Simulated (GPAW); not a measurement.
**S/Pt(110): simulated STM images**

Wanted: filled- and empty-state images of S/Pt(110), with its work function.

Program: GPAW 26.7.0. Level of theory: GPAW, PAW setups; slab in vacuum, relaxation, in the first sound run; inputs show where later runs differ. Results are calculated unless marked as measured.

This is a report of a sequence of runs, with most program output left out.

## 1. Set-up

The cell holds 6 atoms: 5 Pt and 1 S. Its edges and angles: a = 3.920 Å, b = 2.772 Å, c = 22.344 Å, α = 90.0°, β = 90.0°, γ = 90.0°. Vacuum lies along c.

Coordinates:

```cif
data_structure
_symmetry_space_group_name_H-M 'P 1'
_symmetry_Int_Tables_number 1
_cell_length_a 3.9200
_cell_length_b 2.7719
_cell_length_c 22.3444
_cell_angle_alpha 90.000
_cell_angle_beta 90.000
_cell_angle_gamma 90.000
_cell_volume 242.79
loop_
_atom_site_label
_atom_site_type_symbol
_atom_site_fract_x
_atom_site_fract_y
_atom_site_fract_z
_atom_site_occupancy
Pt1 Pt 0.00000 0.00000 0.35803 1
Pt2 Pt 0.50000 0.50000 0.42006 1
Pt3 Pt 0.00000 0.00000 0.48208 1
Pt4 Pt 0.50000 0.50000 0.54411 1
Pt5 Pt 0.00000 0.00000 0.60614 1
S6 S 0.50000 0.50000 0.64197 1
```

## 2. Relaxing the atoms

Forces are removed first; all later runs use this geometry. The lowest 3 atoms are held at bulk positions and keep their forces.

run.py reads:

```python
import json
import numpy as np
from ase import Atoms
from ase.constraints import FixAtoms
from ase.optimize import BFGS
from gpaw import GPAW, PW

slab = Atoms(
    ['Pt', 'Pt', 'Pt', 'Pt', 'Pt', 'S'],
    positions=[
        [0.00000, 0.00000, 8.00000],
        [1.96000, 1.38593, 9.38593],
        [0.00000, 0.00000, 10.77186],
        [1.96000, 1.38593, 12.15779],
        [0.00000, 0.00000, 13.54372],
        [1.96000, 1.38593, 14.34436]],
    cell=[[3.92, 0.0, 0.0], [0.0, 2.77186, 0.0], [0.0, 0.0, 22.34436]],
    pbc=[True, True, False])

slab.calc = GPAW(mode=PW(400), xc='PBE', kpts={'size': (8, 11, 1), 'gamma': True},
                 occupations={'name': 'fermi-dirac', 'width': 0.1}, nbands='160%',
                 convergence={'density': 1e-05}, maxiter=200,
                 poissonsolver={'dipolelayer': 'xy'},
                 symmetry={'tolerance': 1e-3, 'extra_ids': [1, 1, 1, 0, 0, 0]}, txt='slab.txt')
result = {}
slab.set_constraint(FixAtoms([0, 1, 2]))
path = []
opt = BFGS(slab, maxstep=0.2)
opt.attach(lambda: path.append((slab.get_potential_energy(), slab.positions.tolist(), slab.get_forces().tolist())))
result['relaxed'] = bool(opt.run(fmax=0.03, steps=40))
result['path'] = path
energy = slab.get_potential_energy()
fermi = slab.calc.get_fermi_level()
v = slab.calc.get_electrostatic_potential().mean((0, 1)) - fermi
n = slab.calc.get_pseudo_density().mean((0, 1))
L = slab.cell[2, 2]
z = np.arange(len(v)) * L / len(v)
low, high = slab.positions[:, 2].min(), slab.positions[:, 2].max()
below, above = np.interp([low - 5.8, high + 5.8], z, v)
slopes = [np.interp(x, z, np.gradient(v, z)) for x in (low - 5.8, high + 5.8)]
eps = np.array([[slab.calc.get_eigenvalues(k, s) for k in range(len(slab.calc.get_ibz_k_points()))]
                for s in range(slab.calc.get_number_of_spins())]) - fermi
top, bottom = eps[eps < 0].max(), eps[eps > 0].min()
dipole = slab.get_dipole_moment()[2]
print(f'energy {energy:.4f} eV, Fermi level {fermi:.4f} eV, dipole {dipole:.5f} e A')
print(f'potential 5.8 A off the faces, from the Fermi level: lower {below:.4f} eV, upper {above:.4f} eV')
print(f'slope of the potential there: lower {slopes[0]:.5f}, upper {slopes[1]:.5f} eV/A')
print(f'nearest levels on the mesh: {top:.4f} and {bottom:.4f} eV')
print('magnetic moment', round(slab.get_magnetic_moment(), 3))
result.update(energy=energy, fermi=fermi, dipole=dipole, below=below, above=above, slopes=slopes, edges=[top, bottom],
              z=z.tolist(), v=v.tolist(), n=n.tolist(), positions=slab.positions.tolist(),
              forces=slab.get_forces(apply_constraint=False).tolist(), moments=slab.get_magnetic_moments().tolist())
json.dump(result, open('result.json', 'w'))
```

Started as:

```
OMP_NUM_THREADS=1 OPENBLAS_NUM_THREADS=1 python run.py
```

Wall time 56 min (1 thread of Arm Neoverse V1, shared host); peak memory 0.37 GiB.

Relaxation path:

| step | energy less that of the first step (eV) | largest force (eV/Å) |
| --- | --- | --- |
| 1 | 0.0000 | 1.9472 |
| 2 | -0.1028 | 1.1759 |
| 3 | -0.1840 | 0.8454 |
| 4 | -0.2108 | 0.7120 |
| 5 | -0.2417 | 0.9619 |
| 6 | -0.2752 | 0.9670 |
| 7 | -0.3033 | 0.7231 |
| 8 | -0.3183 | 0.3858 |
| 9 | -0.3246 | 0.2165 |
| 10 | -0.3270 | 0.2489 |
| 11 | -0.3291 | 0.2113 |
| 12 | -0.3305 | 0.1085 |
| 13 | -0.3308 | 0.0279 |

The atoms that moved most (Å):

| atom | dx | dy | dz | length |
| --- | --- | --- | --- | --- |
| Pt5 | 0.000 | 0.000 | 0.318 | 0.318 |
| S6 | 0.000 | 0.000 | 0.266 | 0.266 |
| Pt4 | 0.000 | 0.000 | 0.093 | 0.093 |

The relaxed structure:

```xyz
6
Lattice="3.9200 0.0000 0.0000 0.0000 2.7719 0.0000 0.0000 0.0000 22.3444" Properties=species:S:1:pos:R:3
Pt    0.0000    0.0000    8.0000
Pt    1.9600    1.3859    9.3859
Pt    0.0000    0.0000   10.7719
Pt    1.9600    1.3859   12.2508
Pt    0.0000    0.0000   13.8616
S     1.9600    1.3859   14.6108
```

This step gave:

```yaml
dipole_along_the_normal: 0.04284 e·Å
levels_nearest_the_fermi_level_on_the_mesh: -0.01238, 0.005513 eV from the Fermi level
upper_work_function: 4.639 eV
lower_work_function: 5.350 eV
```

The electrostatic potential energy of an electron (without an applied field's), less the Fermi level, planar mean oscillates, so the rows of the table below give means over windows of 1.38 Å about each position, cut where the curve ends. Its maxima inside the range that stand out by 2 % of the span (Å: eV): 8.7: -7.84, 10.1: -8.24, 11.5: -6.77, 13.1: -5.30. Its minima: 8.0: -14.8, 9.4: -15.9, 10.7: -15.8, 12.2: -15.4, 14.5: -21.2.

Table of electrostatic potential energy of an electron (without an applied field's), less the Fermi level, planar mean by z; means over each step:

| z (Å) | electrostatic potential energy of an electron (without an applied field's), less the Fermi level, planar mean (eV) |
| --- | --- |
| 0.69 | 5.30 |
| 2.07 | 5.35 |
| 3.45 | 5.35 |
| 4.83 | 5.34 |
| 6.21 | 4.79 |
| 7.59 | -6.97 |
| 8.97 | -11.7 |
| 10.35 | -12.0 |
| 11.73 | -10.9 |
| 13.11 | -9.93 |
| 14.49 | -16.6 |
| 15.87 | 2.93 |
| 17.25 | 4.62 |
| 18.63 | 4.64 |
| 20.01 | 4.64 |
| 21.39 | 4.65 |

Pseudo valence density, planar mean against z:

| z (Å) | pseudo valence density, planar mean (e/Å³) |
| --- | --- |
| 0.00 | 0 |
| 0.64 | 0 |
| 1.28 | 0 |
| 1.70 | 0 |
| 2.34 | 0 |
| 2.98 | 2.6e-6 |
| 3.62 | 1.3e-5 |
| 4.26 | 6.9e-5 |
| 4.68 | 2.1e-4 |
| 5.32 | 0.00116 |
| 5.96 | 0.00656 |
| 6.60 | 0.0401 |
| 7.24 | 0.263 |
| 7.87 | 1.40 |
| 8.30 | 1.11 |
| 8.94 | 0.828 |
| 9.58 | 1.35 |
| 10.21 | 0.699 |
| 10.85 | 1.51 |
| 11.28 | 0.701 |
| 11.92 | 1.01 |
| 12.56 | 1.05 |
| 13.19 | 0.529 |
| 13.83 | 1.66 |
| 14.26 | 1.08 |
| 14.90 | 0.458 |
| 15.53 | 0.133 |
| 16.17 | 0.0178 |
| 16.81 | 0.00224 |
| 17.45 | 3.0e-4 |
| 17.88 | 8.0e-5 |
| 18.51 | 1.1e-5 |
| 19.15 | 2.0e-6 |
| 19.79 | 0 |
| 20.43 | 0 |
| 20.85 | 0 |
| 21.49 | 0 |
| 22.13 | 0 |

The relaxation lowered the energy of the cell by 0.331 eV (energies extrapolated to zero smearing; the optimiser's log prints free energies). The largest force left on a free atom is 0.028 eV/Å.

## 3. The slab's potential

The work function is the vacuum plateau of the electrostatic potential less the Fermi level; a dipole layer lets the two faces have plateaus of their own.

This step: GPAW, PAW setups; slab in vacuum (GPAW 26.7.0).

Changes to run.py since step 2:

```diff
@@ -3,4 +3,3 @@
 from ase import Atoms
-from ase.constraints import FixAtoms
-from ase.optimize import BFGS
+from ase.dft.stm import STM
 from gpaw import GPAW, PW
@@ -13,5 +12,5 @@
         [0.00000, 0.00000, 10.77186],
-        [1.96000, 1.38593, 12.15779],
-        [0.00000, 0.00000, 13.54372],
-        [1.96000, 1.38593, 14.34436]],
+        [1.96000, 1.38593, 12.25083],
+        [0.00000, -0.00000, 13.86165],
+        [1.96000, 1.38593, 14.61079]],
     cell=[[3.92, 0.0, 0.0], [0.0, 2.77186, 0.0], [0.0, 0.0, 22.34436]],
@@ -23,10 +22,4 @@
                  poissonsolver={'dipolelayer': 'xy'},
-                 symmetry={'tolerance': 1e-3, 'extra_ids': [1, 1, 1, 0, 0, 0]}, txt='slab.txt')
+                 symmetry={'tolerance': 1e-3}, txt='slab.txt')
 result = {}
-slab.set_constraint(FixAtoms([0, 1, 2]))
-path = []
-opt = BFGS(slab, maxstep=0.2)
-opt.attach(lambda: path.append((slab.get_potential_energy(), slab.positions.tolist(), slab.get_forces().tolist())))
-result['relaxed'] = bool(opt.run(fmax=0.03, steps=40))
-result['path'] = path
 energy = slab.get_potential_energy()
@@ -52,2 +45,16 @@
               forces=slab.get_forces(apply_constraint=False).tolist(), moments=slab.get_magnetic_moments().tolist())
+
+# Images need the states of the whole zone, up to time reversal
+slab.calc = slab.calc.fixed_density(symmetry={'point_group': False}, txt='states.txt', nbands='250%',
+                                    convergence={'bands': 'CBM+1.8'})
+stm = STM(slab)
+result['stm'] = []
+for bias in [-2.0, -1.0, 1.5]:
+    height = high + 3.5
+    current = stm.get_averaged_current(bias, height)
+    x, y, h = stm.scan(bias, current)
+    i, f = divmod(height / L * stm.ldos.shape[2], 1)
+    I = abs((1 - f) * stm.ldos[:, :, int(i)] + f * stm.ldos[:, :, int(i) + 1])
+    print(f'bias {bias} V: mean current at 3.5 A {current:.4e}, corrugation {np.ptp(h):.4f} A')
+    result['stm'].append(dict(bias=bias, current=current, h=(h - high).tolist(), I=I.tolist()))
 json.dump(result, open('result.json', 'w'))
```

The job ended after 11 min (1 thread; peak memory 0.8 GiB).

Numbers from this step:

```yaml
dipole_along_the_normal: 0.04280 e·Å
levels_nearest_the_fermi_level_on_the_mesh: -0.01233, 0.005591 eV from the Fermi level
upper_work_function: 4.638 eV
corrugation_minus_2: 0.2624 Å
corrugation_minus_1: 0.2749 Å
corrugation_1p5: 0.5093 Å
```

The electrostatic potential energy of an electron (without an applied field's), less the Fermi level, planar mean oscillates, so the rows of the table below give means over windows of 1.38 Å about each position, cut where the curve ends. Its maxima inside the range that stand out by 2 % of the span (Å: eV): 8.7: -7.84, 10.1: -8.24, 11.5: -6.77, 13.1: -5.30. Its minima: 8.0: -14.8, 9.4: -15.9, 10.7: -15.8, 12.2: -15.4, 14.5: -21.2.

The electrostatic potential energy of an electron (without an applied field's), less the Fermi level, planar mean by z; means over each step:

| z (Å) | electrostatic potential energy of an electron (without an applied field's), less the Fermi level, planar mean (eV) |
| --- | --- |
| 0.69 | 5.30 |
| 2.07 | 5.35 |
| 3.45 | 5.35 |
| 4.83 | 5.34 |
| 6.21 | 4.79 |
| 7.59 | -6.97 |
| 8.97 | -11.7 |
| 10.35 | -12.0 |
| 11.73 | -10.9 |
| 13.11 | -9.93 |
| 14.49 | -16.6 |
| 15.87 | 2.93 |
| 17.25 | 4.62 |
| 18.63 | 4.64 |
| 20.01 | 4.64 |
| 21.39 | 4.64 |

The pseudo valence density, planar mean oscillates, so the rows of the table below give means over windows of 1.49 Å about each position, cut where the curve ends. Its maxima inside the range that stand out by 2 % of the span (Å: e/Å³): 8.1: 1.48, 9.4: 1.56, 10.9: 1.51, 12.3: 1.49, 13.8: 1.66. Its minima: 8.7: 0.648, 10.0: 0.659, 11.5: 0.561, 13.0: 0.492.

Table of pseudo valence density, planar mean by z; means over each step:

z (Å), pseudo valence density, planar mean (e/Å³) and a bar:
```
     3.72       0.00 
     5.21       0.00 
     6.70       0.12 ###
     8.19       0.99 ############################
     9.68       1.05 ##############################
    11.17       1.00 ############################
    12.66       0.94 ###########################
    14.15       1.06 ##############################
    15.64       0.15 ####
    17.13       0.00 
    18.62       0.00
```

Tip height over the top atom over a1 and a2. Sample bias -2 V, constant current at the mean current 3.5 Å over the top atom.

Ten even steps from '_' (3.36 Å) to '@' (3.62 Å):
```
--------==++**##%%%%%%%%%%##**++==------
::::----==++**##%%%%%%%%%%##**++==----::
::::::--==++**##%%%%%%%%%%##**++==--::::
....::----==**##%%@@@@@@%%##**==----::..
__....::--==**##%%@@@@@@%%##**==--::....
____..::--==**##%%@@@@@@%%##**==--::..__
____..::--==**##%%@@@@@@%%##**==--::..__
____..::--==**##%%@@@@@@%%##**==--::..__
__....::--==**##%%@@@@@@%%##**==--::....
....::----==**##%%@@@@@@%%##**==----::..
::::::--==++**##%%%%%%%%%%##**++==--::::
::::----==++**##%%%%%%%%%%##**++==----::
--------==++**##%%%%%%%%%%##**++==------
--------==++**##%%%%%%%%%%##**++==------
```
Columns: a1 from 0 to 0.95; rows upwards: a2 from 0 to 0.929.

Local density of states summed over the bias window over a1 and a2. Sample bias -2 V, constant height 3.5 Å over the top atom.

Ten even steps from '0' (0.63 × 1e-5 arbitrary) to '9' (1.32 × 1e-5 arbitrary):
```
22223456677766543222
11223456777776543221
11123456777776543211
00122356778776532210
00112356788876532110
00012356899986532100
00012356899986532100
00012356899986532100
00112356788876532110
00122356778776532210
11123456777776543211
11223456777776543221
22223456677766543222
22223456677766543222
```
Columns: a1 from 0 to 0.95; rows upwards: a2 from 0 to 0.929.

Tip height over the top atom over a1 and a2. Sample bias -1 V, constant current at the mean current 3.5 Å over the top atom.

Values in Å, 14 rows by 16 columns, each cell a mean:
```
3.43 3.43 3.44 3.47 3.51 3.55 3.58 3.60 3.60 3.60 3.58 3.54 3.50 3.46 3.44 3.43
3.42 3.42 3.44 3.46 3.51 3.55 3.58 3.60 3.60 3.60 3.58 3.54 3.49 3.46 3.44 3.42
3.40 3.41 3.43 3.46 3.50 3.55 3.58 3.60 3.61 3.60 3.58 3.54 3.49 3.45 3.43 3.41
3.38 3.40 3.42 3.45 3.49 3.54 3.58 3.60 3.61 3.59 3.57 3.53 3.47 3.45 3.42 3.39
3.37 3.38 3.41 3.44 3.48 3.54 3.58 3.60 3.61 3.60 3.57 3.53 3.47 3.44 3.40 3.38
3.35 3.37 3.40 3.44 3.48 3.54 3.58 3.61 3.62 3.60 3.57 3.53 3.47 3.43 3.39 3.36
3.35 3.36 3.39 3.43 3.48 3.54 3.58 3.61 3.62 3.61 3.57 3.53 3.47 3.43 3.38 3.35
3.35 3.37 3.40 3.44 3.48 3.54 3.58 3.61 3.62 3.60 3.57 3.53 3.47 3.43 3.39 3.36
3.37 3.38 3.41 3.44 3.48 3.54 3.58 3.60 3.61 3.60 3.57 3.53 3.47 3.44 3.40 3.38
3.38 3.40 3.42 3.45 3.49 3.54 3.58 3.60 3.61 3.59 3.57 3.53 3.47 3.45 3.42 3.39
3.40 3.41 3.43 3.46 3.50 3.55 3.58 3.60 3.61 3.60 3.58 3.54 3.49 3.45 3.43 3.41
3.42 3.42 3.44 3.46 3.51 3.55 3.58 3.60 3.60 3.60 3.58 3.54 3.49 3.46 3.44 3.42
3.43 3.43 3.44 3.47 3.51 3.55 3.58 3.60 3.60 3.60 3.58 3.54 3.50 3.46 3.44 3.43
3.44 3.44 3.45 3.47 3.51 3.55 3.58 3.60 3.60 3.60 3.58 3.54 3.50 3.46 3.44 3.44
```
Columns: a1 from 0 to 0.95; rows upwards: a2 from 0 to 0.929.

Local density of states summed over the bias window over a1 and a2. Sample bias -1 V, constant height 3.5 Å over the top atom.

Ten even steps from '_' (3.67 × 1e-6 arbitrary) to '@' (7.74 × 1e-6 arbitrary):
```
::::::::--==++####%%%%%%####++==--::::::
....::::--==++####%%%%%%####++==--::::..
__....::--==++**##%%%%%%##**++==--::....
____..::--==++**##%%%%%%##**++==--::..__
____....::--++**##%%%%%%##**++--::....__
______..::--++**%%@@@@@@%%**++--::..____
______..::--++**%%@@@@@@%%**++--::..____
______..::--++**%%@@@@@@%%**++--::..____
____....::--++**##%%%%%%##**++--::....__
____..::--==++**##%%%%%%##**++==--::..__
__....::--==++**##%%%%%%##**++==--::....
....::::--==++####%%%%%%####++==--::::..
::::::::--==++####%%%%%%####++==--::::::
::::::::--==++####%%%%%%####++==--::::::
```
Columns: a1 from 0 to 0.95; rows upwards: a2 from 0 to 0.929.

(Part 1 of 2 ends here.)

[Logs are printed without paths, hosts, clocks, repeated set-up lines and the standing remarks that a program may print on its own settings, such as how far it seeks lower states.]

[Hosts, paths, dates, database ids (printed as entryN), source tags and the programs' standing remarks are cut or masked in the printed files.]
